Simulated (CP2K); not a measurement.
Input and output of a self-consistent single point for SiRu (P1, 2 atoms in the cell) (CP2K).

Method of the run: LDA (Pade form), GPW, DZVP-MOLOPT-SR-GTH basis, GTH-PADE potentials (GTH_POTENTIALS) (CP2K 2026.2).

The change in words: atoms moved at random. Reference geometry:
```yaml
crystal:
  lattice:
    - [2.91612, 0.00000, 0.00000]
    - [0.00000, 2.91612, 0.00000]
    - [0.00000, 0.00000, 2.91612]
  atoms:
    - { symbol: Si, position: [0.50000, 0.50000, 0.50000] }
    - { symbol: Ru, position: [0.00000, 0.00000, 0.00000] }
```

Reference input (self-consistent single point, DFT LDA (Pade form), GPW, DZVP-MOLOPT-SR-GTH basis, GTH-PADE potentials (GTH_POTENTIALS)): CUTOFF = 500 Ry; REL_CUTOFF = 60 Ry; SMEAR/METHOD = FERMI_DIRAC; ELECTRONIC_TEMPERATURE = 1160.45 K; KPOINTS/SCHEME = MONKHORST-PACK 8 8 8; GAMMA_CENTERED = T; XC_FUNCTIONAL = PADE; Si/BASIS_SET = DZVP-MOLOPT-SR-GTH-q4; Si/POTENTIAL = GTH-PADE-q4; Ru/BASIS_SET = DZVP-MOLOPT-SR-GTH-q16; Ru/POTENTIAL = GTH-PADE-q16; METHOD = GPW. This run's input differs from it in these lines:

```diff
@@ -70,4 +70,4 @@
       SCALED
-      Si       0.50000000     0.50000000     0.50000000
-      Ru       0.00000000     0.00000000     0.00000000
+      Si       0.49110000     0.49091900     0.48838500
+      Ru       0.00890000     0.00908100     0.01161500
     &END COORD
```

Output, abridged:

```
 SCF WAVEFUNCTION OPTIMIZATION

  Step     Update method      Time    Convergence         Total energy    Change
     1 NoMix/Diag. 0.20E+00      -     1.12880318       -99.3750086103 -9.94E+01
     2 Broy./Diag. 0.20E+00      -     0.08401663      -100.3703414179 -9.95E-01
     3 Broy./Diag. 0.20E+00      -     0.03401204       -99.2887242038  1.08E+00
     4 Broy./Diag. 0.20E+00      -     0.04659831       -98.7585109302  5.30E-01
     5 Broy./Diag. 0.20E+00      -     0.00737061       -98.7015653952  5.69E-02
     6 Broy./Diag. 0.20E+00      -     0.00543075       -98.7368794170 -3.53E-02
   [... 3 lines left out ...]
    10 Broy./Diag. 0.20E+00      -     0.00004976       -98.7412207601  2.95E-04
    11 Broy./Diag. 0.20E+00      -     0.00000104       -98.7411731211  4.76E-05
    12 Broy./Diag. 0.20E+00      -     0.00000200       -98.7411621467  1.10E-05
    13 Broy./Diag. 0.20E+00      -     0.00000004       -98.7411604797  1.67E-06
  *** SCF run converged in    13 steps ***

  Overlap energy of the core charge distribution:               0.00000000000222
  Self energy of the core charge distribution:               -178.20279869351964
  Core Hamiltonian energy:                                     42.13930574936306
  Hartree energy:                                              48.70966927455822
  Exchange-correlation energy:                                -11.38704479031655
  Electronic entropic energy:                                  -0.00029201980658
  Fermi energy:                                                 0.58923355455679

  Total energy:                                               -98.74116047970180
  Total energy (extrapolated to T->0):                        -98.74101446979851

                     Mulliken Population Analysis

   [... lines left out ...]

 STRESS| Analytical stress tensor [bar]
 STRESS|                        x                   y                   z
 STRESS|      x       -1.27565423277E+05   7.57679806046E+03   9.62013902689E+03
 STRESS|      y        7.57679806046E+03  -1.27567550438E+05   9.81126530043E+03
 STRESS|      z        9.62013902689E+03   9.81126530043E+03  -1.27570947100E+05
 STRESS| 1/3 Trace                                            -1.27567973605E+05
```

The run converged in 13 iterations. Against the reference run the free energy goes up by 7.3 meV/atom, the pressure goes from -13.75 to -12.76 GPa and the largest force goes from 0.000 to 0.318 eV/Å.

The starting cell comes from a database of computed structures (which also holds hypothetical and non-ambient phases and stackings), without a prior relaxation at this level. For this run, on top of that: atoms moved at random. Spin polarisation is off. Values carry the incompleteness of an atom-centred basis. With a pressure of about -13 GPa the cell is away from its equilibrium volume at this level.

Cost on one core of a shared machine: roughly 80 s.
